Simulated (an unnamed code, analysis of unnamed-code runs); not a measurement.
# Can an added electron hop between Cr atoms in KCrF6 (R-3)?

Aim: the energy barrier that a trapped electron meets when it moves from one Cr atom to another one nearby in KCrF6 (R-3). The model is a cell of 64 host atoms.

Calculated with the unnamed code; plane-wave PAW DFT, PBEsol+U; relaxation of all atoms of a supercell at fixed charge in a uniform background; PAW set soft_1.

This is a report of a sequence of runs, with most program output left out.

## Step 1: Starting point

The cell holds 64 atoms: 8 K, 8 Cr and 48 F. Its edges and angles: a = 9.852 Å, b = 9.852 Å, c = 9.852 Å, α = 98.1°, β = 98.1°, γ = 98.1°. It derives from KCrF6 (space group R-3). Nearest the centre at fractional (0.500, 0.750, 0.750): F29 at 1.86 Å, F64 at 1.86 Å, F60 at 1.95 Å, F30 at 1.95 Å, F63 at 2.34 Å, F27 at 2.34 Å, Cr26 at 2.46 Å, Cr58 at 2.46 Å.

Hubbard terms: Cr d 4.5 eV. They were chosen, not fitted, to curb self-interaction in the shells named, the trial site's among them. The two sites are Cr58 and Cr26. The cell's shortest repeat is 9.9 Å. The host's moments were started ferromagnetic, high spin; both sites carry the same spin direction.

## Step 2: The cell without the carrier

The neutral cell is relaxed first, from small random displacements, so that bond lengths and moments with the carrier can be set beside those of a relaxed cell without it.

The input, neutral.relax/input.yaml:

```yaml
crystal:
  lattice:
    - [7.44289744, 4.29715884, 4.81606847]
    - [-7.44289744, 4.29715884, 4.81606847]
    - [0.0, -8.59431768, 4.81606847]
  atoms:
    - { symbol: K, position: [0.0, 0.0, 0.0] }
    - { symbol: Cr, position: [0.25, 0.25, 0.25], spin: 1.0 }
    - { symbol: F, position: [0.291238, 0.125915, 0.119946] }
    - { symbol: F, position: [0.125915, 0.119946, 0.291238] }
    - { symbol: F, position: [0.380054, 0.208762, 0.374085] }
    - { symbol: F, position: [0.374085, 0.380054, 0.208762] }
    - { symbol: F, position: [0.208762, 0.374085, 0.380054] }
    - { symbol: F, position: [0.119946, 0.291238, 0.125915] }
[... 52 atom lines left out ...]
    - { symbol: F, position: [0.880054, 0.708762, 0.874085] }
    - { symbol: F, position: [0.874085, 0.880054, 0.708762] }
    - { symbol: F, position: [0.708762, 0.874085, 0.880054] }
    - { symbol: F, position: [0.619946, 0.791238, 0.625915] }
basis:
  ecutwfc: 420
  xc_grid: 2
hamiltonian:
  xc: pbesol
  hubbard:
    sites: [{ species: Cr, l: d, u_eff: 4.5 }]
    projectors: ortho-atomic
  pseudopotentials: { kind: paw, paw: { folder: soft_1 }, xc_functional: pbe }
kpoints:
  mp_grid: { grid: [1, 1, 1] }
magnetization:
  spin_polarized: true
  initial_magnetization: 8
  spin_locking: { lock_magnetization: hard }
scf:
  occupations: { method: fermi_dirac, width: 0.01 }
  max_iter: 120
  lower_state_search: "off"
output:
  forces: true
relax:
  f_tol: 0.02
  max_steps: 70
  random_displacement: { amplitude: 0.04, seed: 2937 }
checkpoint:
  write: "../neutral.relax.run"
  compress: false
  write_wavefunctions: true
  write_every: 100000
```

Launch:

```sh
$ dft run input.yaml --threads 4 --pin off --max-ram 17899MiB --backend cpu --events-out ev --progress --plain --runs-dir out
```

Run time: 3.6 min. Hardware: 4 threads of Arm Neoverse V2, shared host; peak memory 2 GiB.

The largest displacement from an ideal site is 0.063 Å. The cell has lost symmetry on the way: at this sampling the host distorts without any carrier, the carrier can change that, and the distances below mix its own distortion with the host's.

## Step 3: The electron on the first site

The nearest neighbour or neighbours of the site start displaced and the site's starting moment is changed by the carrier's spin, since a carrier doesn't trap itself in the undistorted lattice.

The input, A.relax/input.yaml:

```yaml
crystal:
  lattice:
    - [7.44289744, 4.29715884, 4.81606847]
    - [-7.44289744, 4.29715884, 4.81606847]
    - [0.0, -8.59431768, 4.81606847]
  atoms:
    - { symbol: K, position: [0.003286, -0.002694, -0.00135] }
    - { symbol: Cr, position: [0.249628, 0.250069, 0.250248], spin: 1.0 }
    - { symbol: F, position: [0.286897, 0.123108, 0.119511] }
    - { symbol: F, position: [0.12317, 0.12292, 0.292211] }
    - { symbol: F, position: [0.377784, 0.205891, 0.373569] }
    - { symbol: F, position: [0.376084, 0.377223, 0.20821] }
    - { symbol: F, position: [0.212346, 0.376895, 0.381068] }
    - { symbol: F, position: [0.121642, 0.294298, 0.12684] }
[... 52 atom lines left out ...]
    - { symbol: F, position: [0.888009, 0.710155, 0.886229] }
    - { symbol: F, position: [0.880748, 0.889758, 0.706756] }
    - { symbol: F, position: [0.699963, 0.881197, 0.88519] }
    - { symbol: F, position: [0.610283, 0.789136, 0.613422] }
total_charge: -1
basis:
  ecutwfc: 420
  xc_grid: 2
hamiltonian:
  xc: pbesol
  hubbard:
    sites: [{ species: Cr, l: d, u_eff: 4.5 }]
    projectors: ortho-atomic
  pseudopotentials: { kind: paw, paw: { folder: soft_1 }, xc_functional: pbe }
kpoints:
  mp_grid: { grid: [1, 1, 1] }
magnetization:
  spin_polarized: true
  initial_magnetization: 9
  spin_locking: { lock_magnetization: hard }
scf:
  occupations: { method: fermi_dirac, width: 0.01 }
  max_iter: 120
  lower_state_search: "off"
output:
  forces: true
relax:
  f_tol: 0.015
  max_steps: 70
  escape_saddle: false
checkpoint:
  write: "../A.relax.run"
  compress: false
  write_wavefunctions: true
  write_every: 100000
```

Run time: 5.8 min. Hardware: 4 threads; peak memory 2 GiB.

Step by step:

| step | energy less that of the first step (eV) | largest force component (eV/Å) |
| --- | --- | --- |
| 1 | 0.0000 | 1.1382 |
| 2 | -0.3801 | 0.4788 |
| 3 | -0.4507 | 0.1093 |
| 4 | -0.3799 | 0.3212 |
| 5 | -0.4704 | 0.0338 |
| 6 | -0.4716 | 0.0124 |

Relaxation step 4 was tried and not accepted.

The atoms that moved most (Å):

| atom | dx | dy | dz | length |
| --- | --- | --- | --- | --- |
| K33 | 0.125 | 0.043 | -0.059 | 0.145 |
| K25 | -0.126 | -0.035 | 0.061 | 0.144 |
| K9 | 0.046 | -0.121 | -0.045 | 0.137 |
| K49 | -0.041 | 0.122 | 0.043 | 0.135 |
| K57 | -0.014 | 0.018 | 0.128 | 0.130 |
| K1 | 0.012 | -0.018 | -0.128 | 0.130 |
| K41 | 0.097 | -0.078 | -0.006 | 0.124 |
| K17 | -0.099 | 0.071 | 0.004 | 0.122 |

The moves above count from the input, in which the site's nearest neighbours were already displaced; the distances below compare with the cell without the carrier.

Distances from Cr58 without and with the electron:

| atom | without (Å) | with (Å) |
| --- | --- | --- |
| F63 | 1.77 | 1.80 |
| F59 | 1.77 | 1.80 |
| F62 | 1.77 | 1.80 |
| F60 | 1.77 | 1.80 |
| F61 | 1.78 | 1.82 |
| F64 | 1.78 | 1.82 |

The largest changes of the moments are 0.53 μB on Cr58, 0.28 μB on Cr26 and 0.22 μB on Cr50. The chosen site holds the largest share, but other atoms hold much of it too.

## Step 4: The electron on the second site

The same start is made on the second site, to get the end of the hop.

The input, B.relax/input.yaml:

```yaml
crystal:
  lattice:
    - [7.44289744, 4.29715884, 4.81606847]
    - [-7.44289744, 4.29715884, 4.81606847]
    - [0.0, -8.59431768, 4.81606847]
  atoms:
    - { symbol: K, position: [0.003286, -0.002694, -0.00135] }
    - { symbol: Cr, position: [0.249628, 0.250069, 0.250248], spin: 1.0 }
[... 24 atom lines left out ...]
    - { symbol: F, position: [0.289128, 0.614752, 0.610218] }
[... 1 atom line left out ...]
    - { symbol: F, position: [0.387941, 0.70408, 0.881157] }
    - { symbol: F, position: [0.382809, 0.885987, 0.703578] }
[... 29 atom lines left out ...]
    - { symbol: F, position: [0.625196, 0.618878, 0.790295] }
[... 2 atom lines left out ...]
    - { symbol: F, position: [0.702744, 0.873364, 0.875916] }
    - { symbol: F, position: [0.619592, 0.786353, 0.621223] }
total_charge: -1
basis:
  ecutwfc: 420
  xc_grid: 2
hamiltonian:
  xc: pbesol
  hubbard:
    sites: [{ species: Cr, l: d, u_eff: 4.5 }]
    projectors: ortho-atomic
  pseudopotentials: { kind: paw, paw: { folder: soft_1 }, xc_functional: pbe }
kpoints:
  mp_grid: { grid: [1, 1, 1] }
magnetization:
  spin_polarized: true
  initial_magnetization: 9
  spin_locking: { lock_magnetization: hard }
scf:
  occupations: { method: fermi_dirac, width: 0.01 }
  max_iter: 120
  lower_state_search: "off"
output:
  forces: true
relax:
  f_tol: 0.015
  max_steps: 70
  escape_saddle: false
checkpoint:
  write: "../B.relax.run"
  compress: false
  write_wavefunctions: true
  write_every: 100000
```

It took 5.1 min on 4 threads; peak memory 2 GiB; 20 min of CPU time.

Distances from Cr26 without and with the electron:

| atom | without (Å) | with (Å) |
| --- | --- | --- |
| F30 | 1.77 | 1.80 |
| F32 | 1.77 | 1.80 |
| F29 | 1.77 | 1.80 |
| F28 | 1.77 | 1.80 |
| F31 | 1.78 | 1.82 |
| F27 | 1.78 | 1.82 |

The largest changes of the moments are 0.53 μB on Cr26, 0.27 μB on Cr18 and 0.23 μB on Cr10. The chosen site holds the largest share, but other atoms hold much of it too.

## Step 5: Points on the line between the two structures

All atoms move on the straight line between the two relaxed structures, 3.03 amu^1/2 Å long in mass-weighted terms. Each point starts from the state of the point before, once from either end, so that both localised states can be followed; the midpoint is also started with the carrier shared.

The input, A.x0500/input.yaml:

```yaml
crystal:
  lattice:
    - [7.44289744, 4.29715884, 4.81606847]
    - [-7.44289744, 4.29715884, 4.81606847]
    - [0.0, -8.59431768, 4.81606847]
  atoms:
    - { symbol: K, position: [0.003261, -0.010119, -0.007094] }
    - { symbol: Cr, position: [0.249398, 0.24983, 0.250071], spin: 1.0 }
[... 24 atom lines left out ...]
    - { symbol: F, position: [0.288531, 0.621357, 0.618623] }
[... 1 atom line left out ...]
    - { symbol: F, position: [0.379475, 0.707438, 0.877066] }
    - { symbol: F, position: [0.378473, 0.87934, 0.709323] }
[... 29 atom lines left out ...]
    - { symbol: F, position: [0.623535, 0.617203, 0.788598] }
[... 2 atom lines left out ...]
    - { symbol: F, position: [0.702859, 0.874827, 0.876961] }
    - { symbol: F, position: [0.619416, 0.787057, 0.61911] }
total_charge: -1
basis:
  ecutwfc: 420
  xc_grid: 2
hamiltonian:
  xc: pbesol
  hubbard:
    sites: [{ species: Cr, l: d, u_eff: 4.5 }]
    projectors: ortho-atomic
  pseudopotentials: { kind: paw, paw: { folder: soft_1 }, xc_functional: pbe }
kpoints:
  mp_grid: { grid: [1, 1, 1] }
magnetization:
  spin_polarized: true
  initial_magnetization: 9
  spin_locking: { lock_magnetization: hard }
scf:
  occupations: { method: fermi_dirac, width: 0.01 }
  max_iter: 120
  lower_state_search: "off"
output:
  forces: true
  eigenvalues: true
  eigenstates: { localisation: true }
  write_density: true
  write_potential: true
  volumetric_format: npy
checkpoint:
  read: "../A.x0375.run"
  write: "../A.x0500.run"
  compress: false
  write_wavefunctions: true
  write_every: 100000
```

Elapsed: 3.2 min, on 4 threads; peak memory 2.3 GiB; 12 min of CPU time.

From eigenstates.tsv, first k-point; energies on the run's zero. The participation number counts the atoms that a state is spread over, of 64; bands count from 0.

| spin | band | energy (eV) | occupation | participation | largest share on | share |
| --- | --- | --- | --- | --- | --- | --- |
| down | 250 | 0.319 | 1.00 | 7.0 | F59 | 0.21 |
| down | 251 | 0.353 | 1.00 | 9.4 | F59 | 0.18 |
| down | 252 | 0.414 | 1.00 | 6.0 | F61 | 0.21 |
| down | 253 | 0.491 | 1.00 | 6.5 | F28 | 0.22 |
| down | 254 | 0.532 | 1.00 | 6.7 | F29 | 0.20 |
| down | 255 | 0.633 | 1.00 | 11.7 | F29 | 0.13 |
| down | 256 | 3.049 | 0.00 | 4.5 | Cr34 | 0.36 |
| down | 257 | 3.065 | 0.00 | 4.9 | Cr34 | 0.35 |
| down | 258 | 3.105 | 0.00 | 3.5 | Cr42 | 0.51 |
| down | 259 | 3.114 | 0.00 | 3.3 | Cr2 | 0.51 |
| down | 260 | 3.144 | 0.00 | 7.6 | Cr50 | 0.21 |
| up | 259 | 0.822 | 1.00 | 18.1 | Cr18 | 0.14 |
| up | 260 | 0.860 | 1.00 | 16.5 | Cr34 | 0.15 |
| up | 261 | 0.887 | 1.00 | 9.1 | Cr10 | 0.28 |
| up | 262 | 1.279 | 1.00 | 4.8 | Cr58 | 0.41 |
| up | 263 | 1.435 | 1.00 | 4.8 | Cr26 | 0.41 |
| up | 264 | 1.815 | 0.89 | 6.8 | Cr26 | 0.29 |
| up | 265 | 1.857 | 0.11 | 5.0 | Cr18 | 0.39 |
| up | 266 | 1.916 | 0.00 | 10.7 | Cr10 | 0.24 |
| up | 267 | 1.989 | 0.00 | 11.2 | Cr50 | 0.17 |
| up | 268 | 2.013 | 0.00 | 6.3 | Cr34 | 0.28 |
| up | 269 | 2.029 | 0.00 | 9.8 | Cr2 | 0.20 |

Spin density in the ac plane at fractional y = 0.750, through the centre, with atoms of Cr and F within 0.45 Å of it.

Ten even steps from '0' (0.0 e/Å³) to '9' (2.0 e/Å³), each cell a mean:
```
0000000000000000000000000000
0000000000000000000000000000
0000000000000000000000000000
0000000000000000000000000000
0000012210000000000023200000
0000027951000000000269510000
0000015631000000000256200000
0000000000000000000011000000
0000000000000000000000000000
0000000000000000000000000000
0000000000000000000000000000
0000000000000000000000000000
0000000000000000000000000000
0000000000000000000000000000
0000000000000000000000000000
0000000000000000000000000000
0000001210000000000012100000
0000015730000000000157300000
0000014420000000000144200000
0000000000000000000010000000
0000000000000000000000000000
0000000000000000000000000000
0000000000000000000000000000
0000000000000000000000000000
```
Columns run along a (9.9 Å), rows up along c (9.9 Å). Atoms in or near the plane, at fractional coordinates: Cr at (0.25, 0.25), F at (0.38, 0.38), F at (0.12, 0.12), Cr at (0.25, 0.75), F at (0.38, 0.88), F at (0.12, 0.62), Cr at (0.75, 0.25), F at (0.88, 0.37), F at (0.62, 0.13), Cr at (0.75, 0.75), F at (0.88, 0.88), F at (0.62, 0.62).

Electrostatic potential energy in the ac plane at fractional y = 0.750, through the centre, with atoms of Cr and F within 0.45 Å of it. With pseudopotentials it is smooth inside the atoms' cores, unlike the true potential.

Ten even steps from '0' (-33 eV) to '9' (10 eV), each cell a mean:
```
9999999999999999999999999999
9999999998547999999999984369
9999998886105999999988850049
9999976455348999999764552389
9999840004789999997300047899
9998600102799999986001027999
9998600004899999986000048999
9986641147999999865422479999
9831277789999998302777899999
9831489999999998203899999999
9987999999999999768999999999
9999999999999999999999999999
9999999999999999999999999999
9999999998437999999999985479
9999998885005999999988861159
9999975455237999999754552379
9999730004789999997300047899
9998600102799999986001027999
9998500004899999985000048999
9986541147899999855411478999
9830267789999998302777899999
9820389999999998314899999999
9977899999999999889999999999
9999999999999999999999999999
```
Columns run along a (9.9 Å; values clipped at the 3rd and 97th percentile), rows up along c (9.9 Å). Atoms in or near the plane, at fractional coordinates: Cr at (0.25, 0.25), F at (0.38, 0.38), F at (0.12, 0.12), Cr at (0.25, 0.75), F at (0.38, 0.88), F at (0.12, 0.62), Cr at (0.75, 0.25), F at (0.88, 0.37), F at (0.62, 0.13), Cr at (0.75, 0.75), F at (0.88, 0.88), F at (0.62, 0.62).

Valence density in the ac plane at fractional y = 0.750, through the centre, with atoms of Cr and F within 0.45 Å of it. It is the smooth field of the valence electrons, not physical close to the nuclei.

Values in e/Å³, 13 rows by 16 columns, each cell a mean:
```
 0  0  0  0  0  0  1  0  0  0  0  0  0  0  1  0
 0  0  0  0  0  2  4  1  0  0  0  0  0  2  4  1
 0  0  0  4  7  1  1  0  0  0  0  4  7  1  1  0
 0  0  1  7  9  1  0  0  0  0  1  7  9  1  0  0
 0  2  2  1  0  0  0  0  0  3  3  1  0  0  0  0
 0  2  1  0  0  0  0  0  0  2  2  0  0  0  0  0
 0  0  0  0  0  0  0  0  0  0  0  0  0  0  0  0
 0  0  0  0  0  1  3  1  0  0  0  0  0  1  3  1
 0  0  0  1  1  1  2  0  0  0  0  1  1  1  2  0
 0  0  0  8 12  1  0  0  0  0  0  8 12  1  0  0
 0  1  1  3  3  0  0  0  0  1  1  3  3  0  0  0
 0  3  3  0  0  0  0  0  0  3  2  0  0  0  0  0
 0  0  0  0  0  0  0  0  0  0  0  0  0  0  0  0
```
Columns run along a (9.9 Å), rows up along c (9.9 Å). Atoms in or near the plane, at fractional coordinates: Cr at (0.25, 0.25), F at (0.38, 0.38), F at (0.12, 0.12), Cr at (0.25, 0.75), F at (0.38, 0.88), F at (0.12, 0.62), Cr at (0.75, 0.25), F at (0.88, 0.37), F at (0.62, 0.13), Cr at (0.75, 0.75), F at (0.88, 0.88), F at (0.62, 0.62).

Free energies from the first end:

| started from | fraction | energy (eV) | moment change on Cr58 (μB) | on Cr26 (μB) |
| --- | --- | --- | --- | --- |
| first site | 0 | 0.000 | 0.53 | 0.28 |
| first site | 0.125 | 0.002 | 0.50 | 0.33 |
| first site | 0.25 | 0.007 | 0.46 | 0.38 |
| first site | 0.375 | 0.014 | 0.41 | 0.42 |
| first site | 0.5 | 0.020 | 0.35 | 0.44 |
| first site | 0.625 | 0.022 | 0.28 | 0.47 |
| second site | 0.875 | 0.007 | 0.04 | 0.52 |
| second site | 0.75 | 0.018 | 0.15 | 0.49 |
| second site | 0.625 | 0.024 | 0.25 | 0.46 |
| second site | 0.5 | 0.020 | 0.35 | 0.44 |
| second site | 0.375 | 0.014 | 0.41 | 0.42 |
| shared | 0.5 | 0.020 | 0.35 | 0.44 |
| second site | 1 | 0.000 | 0.01 | 0.53 |

## Step 6: Summary of results

```
distance of the two sites without the carrier : 4.92 Å
```

At the first end the electron is only partly on its site: 0.53 μB there against 0.28 μB on Cr26, and more than a third of the change on Cr atoms lies off the site. The highest point of the line, 0.02 eV, is therefore no barrier between two one-site polarons. The neutral cell lost symmetry, so the energies belong to that distorted host. The second site lies about half a repeat away: the first meets it and its image at 4.92 and 4.93 Å, so the cell models a chain, and nothing is concluded on the coupling of a single pair. No run compares the localised electron with one spread in the band, so its binding is unknown. The magnetic order was assumed and need not be the ground state. The total moment is locked, so a carrier of the other spin direction was not tried. The program's search for lower electronic states was switched off in all runs, so that each state is followed; none is shown to be the lowest at its structure. No image-charge correction is applied; it nearly cancels along the line while the charge stays localised. Keep in mind: sampling at the zone centre alone can move energies of charged and open-shell states by tenths of an eV or more in cells of this size; gap and trapping depend on the U chosen (Cr d 4.5 eV).

[Logs are printed without paths, hosts, clocks, repeated set-up lines and the standing remarks that a program may print on its own settings, such as how far it seeks lower states.]

[Hosts, paths, dates, database ids (printed as entryN), source tags and the programs' standing remarks are cut or masked in the printed files.]
